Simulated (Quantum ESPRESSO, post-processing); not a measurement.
# AlN/SiC(110) interfaces, stepped through the in-plane cubic lattice constant, part 7 of 10

What law, if any, do the results for AlN/SiC(110) interfaces follow against the in-plane cubic lattice constant?

Quantum ESPRESSO 7.5; plane-wave DFT, PBE, GBRV ultrasoft pseudopotentials.

So far. Step 13 (Variable-cell relaxation, 4.376 Å):  The last row is no step: it is a fresh SCF in the final cell with a new plane-wave basis, +0 meV from the row before.

The structure was built from a prototype and need not be the compound's stable phase.

## Step 15: SCF with pw.x, 4.376 Å

System of this step: AlN/SiC(110) superlattice, 6 + 6 layers, a = 4.376 Å in the plane. The cell holds 24 atoms: 6 Al, 6 N, 6 Si and 6 C. Its edges and angles: a = 4.376 Å, b = 3.094 Å, c = 18.685 Å, α = 90.0°, β = 90.0°, γ = 90.0°. The structure's axis is c.

The input, m1.scf.in:

```
&control
  prefix = 'm1.scf'
  outdir = './out'
  pseudo_dir = './pseudo'
  calculation = 'scf'
  tprnfor = .true.
/
&system
  ibrav = 0
  nat = 24
  ntyp = 4
  ecutwfc = 40
  ecutrho = 200
  occupations = 'smearing'
  smearing = 'fd'
  degauss = 0.002
/
&electrons
  conv_thr = 1e-08
  mixing_beta = 0.4
  electron_maxstep = 160
  mixing_mode = 'TF'
  mixing_ndim = 12
/
ATOMIC_SPECIES
  Al  26.9815  al_pbe_v1.uspp.F.UPF
  N   14.0070  n_pbe_v1.2.uspp.F.UPF
  Si  28.0850  si_pbe_v1.uspp.F.UPF
  C   12.0110  c_pbe_v1.2.uspp.F.UPF
CELL_PARAMETERS angstrom
  4.37600000000000 0.00000000000000 0.00000000000000
  0.00000000000000 3.09429927400000 0.00000000000000
  0.00000000000000 0.00000000000000 18.68460839700000
ATOMIC_POSITIONS crystal
  Al  -0.000739572500 0.000000000000 0.000000000000
  N   0.250739220300 0.500000000000 0.000000000000
  Al  0.499260953000 0.500000000000 0.083690761657
  N   0.750739399200 0.000000000000 0.083690761657
  Al  -0.000739572500 0.000000000000 0.167381523313
  N   0.250739220300 0.500000000000 0.167381523313
  Al  0.499260953000 0.500000000000 0.251072284970
  N   0.750739399200 0.000000000000 0.251072284970
  Al  -0.000739572500 0.000000000000 0.334763046626
  N   0.250739220300 0.500000000000 0.334763046626
  Al  0.499260953000 0.500000000000 0.418453808283
  N   0.750739399200 0.000000000000 0.418453808283
  Si  -0.000101820300 0.000000000000 0.502144569940
  C   0.250101272200 0.500000000000 0.502144569940
  Si  0.499898179600 0.500000000000 0.585120474950
  C   0.750102368600 0.000000000000 0.585120474950
  Si  -0.000101820300 0.000000000000 0.668096379960
  C   0.250101272200 0.500000000000 0.668096379960
  Si  0.499898179600 0.500000000000 0.751072284970
  C   0.750102368600 0.000000000000 0.751072284970
  Si  -0.000101820300 0.000000000000 0.834048189980
  C   0.250101272200 0.500000000000 0.834048189980
  Si  0.499898179600 0.500000000000 0.917024094990
  C   0.750102368600 0.000000000000 0.917024094990
K_POINTS automatic
  4 6 1 0 0 0
```

Run with:

```bash
> OMP_NUM_THREADS=1 mpirun -n 4 pw.x -nk 2 -in m1.scf.in > m1.scf.out
```

What it wrote:

```text
[banner, memory and clock lines left out]
Program PWSCF v.7.5 starts
[...]
Message from routine setup:
[...]
number of electrons       =        96.00
     number of Kohn-Sham states=           58
     kinetic-energy cutoff     =      40.0000  Ry
     charge density cutoff     =     200.0000  Ry
[...]
number of k points=    12  Fermi-Dirac smearing, width (Ry)=  0.0020
[...]
Dense  grid:    81593 G-vectors     FFT dimensions: (  40,  27, 160)
[...]
Starting wfcs are   96 randomized atomic wfcs
[...]
estimated scf accuracy    <       6.20322501 Ry
[...]
estimated scf accuracy    <       1.39926315 Ry
[...]
estimated scf accuracy    <       0.11199903 Ry
[...]
negative rho (up, down):  4.402E-05 0.000E+00
[...]
estimated scf accuracy    <       0.02384521 Ry
[...]
estimated scf accuracy    <       0.00341860 Ry
[...]
estimated scf accuracy    <       0.00558945 Ry
[...]
estimated scf accuracy    <       0.00254570 Ry
[...]
estimated scf accuracy    <       0.00010323 Ry
[...]
estimated scf accuracy    <       0.00011229 Ry
[...]
estimated scf accuracy    <       0.00011477 Ry
[...]
estimated scf accuracy    <       0.00011019 Ry
[...]
estimated scf accuracy    <       0.00034869 Ry
[...]
estimated scf accuracy    <       0.00140711 Ry
[...]
estimated scf accuracy    <       0.00298510 Ry
[...]
estimated scf accuracy    <       0.00357403 Ry
[...]
estimated scf accuracy    <       0.00411426 Ry
[...]
estimated scf accuracy    <       0.00116356 Ry
[...]
estimated scf accuracy    <       0.00072912 Ry
[...]
estimated scf accuracy    <       0.00017031 Ry
[...]
estimated scf accuracy    <       0.00005322 Ry
[...]
estimated scf accuracy    <       0.00000365 Ry
[...]
estimated scf accuracy    <       0.00000169 Ry
[...]
estimated scf accuracy    <       0.00000112 Ry
[...]
estimated scf accuracy    <       0.00000004 Ry
[...]
estimated scf accuracy    <       0.00000015 Ry
[...]
the Fermi energy is     9.4232 ev
!    total energy              =    -288.93499555 Ry
     estimated scf accuracy    <          3.9E-09 Ry
     smearing contrib. (-TS)   =      -0.00000000 Ry
     internal energy E=F+TS    =    -288.93499555 Ry
[...]
one-electron contribution =      25.57237385 Ry
     hartree contribution      =      48.27497061 Ry
     xc contribution           =    -107.88014749 Ry
     ewald contribution        =    -254.90219252 Ry
     convergence has been achieved in  26 iterations
[...]
Total force =     0.124621     Total SCF correction =     0.000157
[...]
```

It took 2.3 min on 4 MPI ranks of Intel Xeon at 2.70GHz, shared host; peak memory 0.64 GiB; 9.1 min of CPU time.

This step gave:

* free energy: -3931.1609 eV
* Fermi energy: 9.423 eV

## Step 16: The line-up

This step gave:

```
mean potential in the stack, first crystal                       : 1.963 eV
valence top over the bulk's mean potential, first crystal        : 5.367 eV
conduction bottom over the bulk's mean potential, first crystal  : 8.615 eV
slope of the running mean in the stack, first crystal            : 5.96e-4 eV/Å
period along the stack, first crystal                            : 3.127 Å
mean potential in the stack, second crystal                      : 1.560 eV
valence top over the bulk's mean potential, second crystal       : 7.218 eV
conduction bottom over the bulk's mean potential, second crystal : 8.586 eV
slope of the running mean in the stack, second crystal           : 2.20e-4 eV/Å
period along the stack, second crystal                           : 3.101 Å
```

## Step 17: Relaxing cell and ions, 4.554 Å

System of this step: AlN, held at a = 4.554 Å in the (110) plane. It takes space group Imm2 (No. 44, orthorhombic). Conventional cell: a = 3.052 Å, b = 3.220 Å, c = 4.554 Å, α = 90.00°, β = 90.00°, γ = 90.00°. Al has 4 N at 1.90 to 1.97 Å nearest. Nearest to N lie 4 Al at 1.90 to 1.97 Å. Farther neighbours and most contacts between anions are not listed.

The input, m6.first.relax.in:

```
&control
  prefix = 'm6.first.relax'
  outdir = './out'
  pseudo_dir = './pseudo'
  nstep = 70
  forc_conv_thr = 0.0004
  calculation = 'vc-relax'
/
&system
  ibrav = 0
  nat = 4
  ntyp = 2
  ecutwfc = 48
  ecutrho = 240
  occupations = 'smearing'
  smearing = 'fd'
  degauss = 0.002
/
&electrons
  conv_thr = 1e-09
  mixing_beta = 0.4
  electron_maxstep = 120
/
&ions
/
&cell
  cell_dofree = 'z'
  press_conv_thr = 0.4
/
ATOMIC_SPECIES
  Al  26.9815  al_pbe_v1.uspp.F.UPF
  N   14.0070  n_pbe_v1.2.uspp.F.UPF
CELL_PARAMETERS angstrom
  4.55400000000000 0.00000000000000 0.00000000000000
  0.00000000000000 3.22016428152354 0.00000000000000
  0.00000000000000 0.00000000000000 3.05239372245616
ATOMIC_POSITIONS crystal
  Al  0.000000000000 0.000000000000 0.000000000000
  N   0.250000000000 0.500000000000 0.000000000000
  Al  0.500000000000 0.500000000000 0.500000000000
  N   0.750000000000 0.000000000000 0.500000000000
K_POINTS automatic
  3 4 4 0 0 0
```

Run with:

```bash
> OMP_NUM_THREADS=1 mpirun -n 4 pw.x -nk 2 -in m6.first.relax.in > m6.first.relax.out
```

What it wrote:

```text
[banner, memory and clock lines left out]
Program PWSCF v.7.5 starts
[...]
Message from routine setup:
[...]
number of electrons       =        16.00
     number of Kohn-Sham states=           12
     kinetic-energy cutoff     =      48.0000  Ry
     charge density cutoff     =     240.0000  Ry
[...]
number of k points=    18  Fermi-Dirac smearing, width (Ry)=  0.0020
[...]
Dense  grid:    18977 G-vectors     FFT dimensions: (  45,  32,  30)
[...]
Starting wfcs are   16 randomized atomic wfcs
[...]
estimated scf accuracy    <       1.19708987 Ry
[...]
estimated scf accuracy    <       0.04053870 Ry
[...]
estimated scf accuracy    <       0.01227169 Ry
[...]
estimated scf accuracy    <       0.00238490 Ry
[...]
estimated scf accuracy    <       0.00005769 Ry
[...]
estimated scf accuracy    <       0.00002507 Ry
[...]
estimated scf accuracy    <       0.00000659 Ry
[...]
estimated scf accuracy    <       0.00000122 Ry
[...]
estimated scf accuracy    <          8.7E-09 Ry
[...]
estimated scf accuracy    <          3.4E-09 Ry
[...]
the Fermi energy is     8.7352 ev
!    total energy              =     -54.08343725 Ry
     estimated scf accuracy    <          7.1E-11 Ry
     smearing contrib. (-TS)   =      -0.00000000 Ry
     internal energy E=F+TS    =     -54.08343725 Ry
[...]
one-electron contribution =      -3.52216091 Ry
     hartree contribution      =      11.62057985 Ry
     xc contribution           =     -19.62815285 Ry
     ewald contribution        =     -42.55370335 Ry
     convergence has been achieved in  11 iterations
[...]
Total force =     0.023605     Total SCF correction =     0.000002
[...]
estimated scf accuracy    <       0.00014738 Ry
[...]
estimated scf accuracy    <       0.00002740 Ry
[...]
estimated scf accuracy    <       0.00000098 Ry
[...]
estimated scf accuracy    <       0.00000019 Ry
[...]
estimated scf accuracy    <          2.7E-09 Ry
[...]
the Fermi energy is     7.7345 ev
!    total energy              =     -54.08416296 Ry
     estimated scf accuracy    <          5.7E-10 Ry
     smearing contrib. (-TS)   =       0.00000000 Ry
     internal energy E=F+TS    =     -54.08416296 Ry
[...]
one-electron contribution =      -3.65157221 Ry
     hartree contribution      =      11.63878925 Ry
     xc contribution           =     -19.60743853 Ry
     ewald contribution        =     -42.46394146 Ry
     convergence has been achieved in   6 iterations
[...]
Total force =     0.007574     Total SCF correction =     0.000003
[...]
estimated scf accuracy    <       0.00001640 Ry
[...]
estimated scf accuracy    <       0.00000305 Ry
[...]
estimated scf accuracy    <       0.00000008 Ry
[...]
estimated scf accuracy    <       0.00000002 Ry
[...]
estimated scf accuracy    <          3.3E-10 Ry
[...]
the Fermi energy is     7.7294 ev
!    total energy              =     -54.08421552 Ry
     estimated scf accuracy    <          6.8E-11 Ry
     smearing contrib. (-TS)   =       0.00000000 Ry
     internal energy E=F+TS    =     -54.08421552 Ry
[...]
one-electron contribution =      -3.67318657 Ry
     hartree contribution      =      11.64119741 Ry
     xc contribution           =     -19.60338172 Ry
     ewald contribution        =     -42.44884463 Ry
     convergence has been achieved in   6 iterations
[...]
Total force =     0.001956     Total SCF correction =     0.000009
[...]
estimated scf accuracy    <       0.00000099 Ry
[...]
estimated scf accuracy    <       0.00000019 Ry
[...]
estimated scf accuracy    <          7.0E-09 Ry
[...]
estimated scf accuracy    <          1.0E-09 Ry
[...]
estimated scf accuracy    <          5.8E-11 Ry
[...]
the Fermi energy is     7.7316 ev
!    total energy              =     -54.08422070 Ry
     estimated scf accuracy    <          4.1E-12 Ry
     smearing contrib. (-TS)   =       0.00000000 Ry
     internal energy E=F+TS    =     -54.08422070 Ry
[...]
one-electron contribution =      -3.66611835 Ry
     hartree contribution      =      11.63952187 Ry
     xc contribution           =     -19.60390136 Ry
     ewald contribution        =     -42.45372286 Ry
     convergence has been achieved in   6 iterations
[...]
Total force =     0.000526     Total SCF correction =     0.000003
[...]
estimated scf accuracy    <       0.00000026 Ry
[...]
estimated scf accuracy    <       0.00000005 Ry
[...]
estimated scf accuracy    <          3.2E-09 Ry
[...]
estimated scf accuracy    <          7.4E-10 Ry
[...]
estimated scf accuracy    <          1.0E-11 Ry
[...]
the Fermi energy is     7.7344 ev
!    total energy              =     -54.08422221 Ry
     estimated scf accuracy    <          1.6E-12 Ry
     smearing contrib. (-TS)   =       0.00000000 Ry
     internal energy E=F+TS    =     -54.08422221 Ry
[...]
one-electron contribution =      -3.65602684 Ry
     hartree contribution      =      11.63749788 Ry
     xc contribution           =     -19.60498183 Ry
     ewald contribution        =     -42.46071141 Ry
     convergence has been achieved in   6 iterations
[...]
Total force =     0.000082     Total SCF correction =     0.000001
[...]
estimated scf accuracy    <          6.5E-09 Ry
[...]
estimated scf accuracy    <          1.3E-09 Ry
[...]
estimated scf accuracy    <          1.6E-10 Ry
[...]
the Fermi energy is     7.7349 ev
!    total energy              =     -54.08422226 Ry
     estimated scf accuracy    <          7.9E-12 Ry
     smearing contrib. (-TS)   =       0.00000000 Ry
     internal energy E=F+TS    =     -54.08422226 Ry
[...]
one-electron contribution =      -3.65399931 Ry
     hartree contribution      =      11.63713743 Ry
     xc contribution           =     -19.60524084 Ry
     ewald contribution        =     -42.46211954 Ry
     convergence has been achieved in   4 iterations
[...]
Total force =     0.000029     Total SCF correction =     0.000006
[...]
number of electrons       =        16.00
     number of Kohn-Sham states=           12
     kinetic-energy cutoff     =      48.0000  Ry
     charge density cutoff     =     240.0000  Ry
[...]
number of k points=    18  Fermi-Dirac smearing, width (Ry)=  0.0020
[...]
Dense  grid:    19105 G-vectors     FFT dimensions: (  45,  32,  30)
[...]
Starting wfcs are   16 randomized atomic wfcs
[...]
estimated scf accuracy    <       1.17725497 Ry
[...]
estimated scf accuracy    <       0.03877671 Ry
[...]
estimated scf accuracy    <       0.01204772 Ry
[...]
estimated scf accuracy    <       0.00238342 Ry
[...]
estimated scf accuracy    <       0.00005212 Ry
[...]
estimated scf accuracy    <       0.00004827 Ry
[...]
estimated scf accuracy    <       0.00000761 Ry
[...]
estimated scf accuracy    <       0.00000030 Ry
[...]
estimated scf accuracy    <       0.00000001 Ry
[...]
estimated scf accuracy    <          3.1E-10 Ry
[...]
estimated scf accuracy    <          1.1E-10 Ry
[...]
the Fermi energy is     8.6533 ev
!    total energy              =     -54.08423651 Ry
     estimated scf accuracy    <          8.4E-12 Ry
     smearing contrib. (-TS)   =      -0.00000000 Ry
     internal energy E=F+TS    =     -54.08423651 Ry
[...]
one-electron contribution =      -3.65403979 Ry
     hartree contribution      =      11.63717086 Ry
     xc contribution           =     -19.60524803 Ry
     ewald contribution        =     -42.46211954 Ry
     convergence has been achieved in  12 iterations
[...]
Total force =     0.000030     Total SCF correction =     0.000000
[...]
```

The job ended after 20 s (4 MPI ranks; peak memory 0.25 GiB; 79 s of CPU time).

Relaxation path:

```csv
step,energy less that of the first step (eV),largest force (eV/Å),volume (Å³)
1,0.0000,0.3035,44.76
2,-0.0099,0.0974,45.09
3,-0.0106,0.0252,45.15
4,-0.0107,0.0068,45.14
5,-0.0107,0.0011,45.12
6,-0.0107,0.0004,45.11
7,-0.0109,0.0004,45.11
```

```csv
cell as run,before,after,change
a (Å),4.554,4.554,+0.0 %
b (Å),3.220,3.220,+0.0 %
c (Å),3.052,3.076,+0.8 %
volume (Å³/atom),11.19,11.28,+0.8 %
```

The atoms that moved most (Å, as changes of fractional coordinates times the final cell):

```csv
atom,dx,dy,dz,length
Al1,0.010,0.000,0.000,0.010
N2,-0.010,0.000,0.000,0.010
N4,-0.010,0.000,0.000,0.010
Al3,0.010,0.000,0.000,0.010
```

The relaxed structure:

```cif
data_structure
_symmetry_space_group_name_H-M 'P 1'
_symmetry_Int_Tables_number 1
_cell_length_a 4.5540
_cell_length_b 3.2202
_cell_length_c 3.0762
_cell_angle_alpha 90.000
_cell_angle_beta 90.000
_cell_angle_gamma 90.000
_cell_volume 45.11
loop_
_atom_site_label
_atom_site_type_symbol
_atom_site_fract_x
_atom_site_fract_y
_atom_site_fract_z
_atom_site_occupancy
Al1 Al 0.00224 0.00000 0.00000 1
N2 N 0.24776 0.50000 0.00000 1
Al3 Al 0.50224 0.50000 0.50000 1
N4 N 0.74776 0.00000 0.50000 1
```

 The last row is no step: it is a fresh SCF in the final cell with a new plane-wave basis, -0 meV from the row before.

This step gave:

```
free energy  : -735.8535 eV
Fermi energy : 8.653 eV
```

## Step 18: Ground state, 4.554 Å

The input, m6.first.bulk.in:

```
&control
  prefix = 'm6.first.bulk'
  outdir = './out'
  pseudo_dir = './pseudo'
  calculation = 'scf'
  tprnfor = .true.
/
&system
  ibrav = 0
  nat = 4
  ntyp = 2
  ecutwfc = 40
  ecutrho = 200
  occupations = 'smearing'
  smearing = 'fd'
  degauss = 0.002
  nbnd = 12
/
&electrons
  conv_thr = 1e-09
  mixing_beta = 0.4
  electron_maxstep = 120
/
ATOMIC_SPECIES
  Al  26.9815  al_pbe_v1.uspp.F.UPF
  N   14.0070  n_pbe_v1.2.uspp.F.UPF
CELL_PARAMETERS angstrom
  4.55400000000000 0.00000000000000 0.00000000000000
  0.00000000000000 3.22016428200000 0.00000000000000
  0.00000000000000 0.00000000000000 3.07616751800000
ATOMIC_POSITIONS crystal
  Al  0.002242250800 0.000000000000 0.000000000000
  N   0.247757865400 0.500000000000 0.000000000000
  Al  0.502241885800 0.500000000000 0.500000000000
  N   0.747757998000 0.000000000000 0.500000000000
K_POINTS automatic
  6 8 8 0 0 0
```

Run with:

```bash
> OMP_NUM_THREADS=1 mpirun -n 4 pw.x -nk 4 -in m6.first.bulk.in > m6.first.bulk.out
```

What it wrote:

```text
[banner, memory and clock lines left out]
Program PWSCF v.7.5 starts
[...]
Message from routine setup:
[...]
number of electrons       =        16.00
     number of Kohn-Sham states=           12
     kinetic-energy cutoff     =      40.0000  Ry
     charge density cutoff     =     200.0000  Ry
[...]
number of k points=   100  Fermi-Dirac smearing, width (Ry)=  0.0020
[...]
Dense  grid:    14515 G-vectors     FFT dimensions: (  40,  27,  27)
[...]
Starting wfcs are   16 randomized atomic wfcs
[...]
estimated scf accuracy    <       1.18653012 Ry
[...]
estimated scf accuracy    <       0.04215303 Ry
[...]
estimated scf accuracy    <       0.01219032 Ry
[...]
estimated scf accuracy    <       0.00245506 Ry
[...]
estimated scf accuracy    <       0.00005391 Ry
[...]
estimated scf accuracy    <       0.00002870 Ry
[...]
estimated scf accuracy    <       0.00000640 Ry
[...]
estimated scf accuracy    <       0.00000002 Ry
[...]
estimated scf accuracy    <       0.00000001 Ry
[...]
estimated scf accuracy    <          3.3E-09 Ry
[...]
the Fermi energy is     7.8434 ev
!    total energy              =     -54.08613199 Ry
     estimated scf accuracy    <          1.3E-10 Ry
     smearing contrib. (-TS)   =       0.00000000 Ry
     internal energy E=F+TS    =     -54.08613199 Ry
[...]
one-electron contribution =      -3.64662938 Ry
     hartree contribution      =      11.62472807 Ry
     xc contribution           =     -19.60211113 Ry
     ewald contribution        =     -42.46211954 Ry
     convergence has been achieved in  11 iterations
[...]
Total force =     0.000353     Total SCF correction =     0.000001
[...]
```

It took 9.3 s on 4 MPI ranks; peak memory 0.26 GiB; 35 s of CPU time.

Numbers from this step:

* free energy: -735.8793 eV
* Fermi energy: 7.843 eV
* valence top, on the run's zero: 6.377 eV
* conduction bottom, on the run's zero: 9.397 eV
* gap by band count: 3.020 eV

[end of part 7 of 10]

[Logs are printed without paths, hosts, clocks, repeated set-up lines and the standing remarks that a program may print on its own settings, such as how far it seeks lower states.]

[Hosts, paths, dates, database ids (printed as entryN), source tags and the programs' standing remarks are cut or masked in the printed files.]

[Maps of the electrostatic potential energy from the unnamed code leave out the sawtooth potential of an applied field or a dipole correction, so their vacuum need not be flat; planar profiles and work functions include it.]
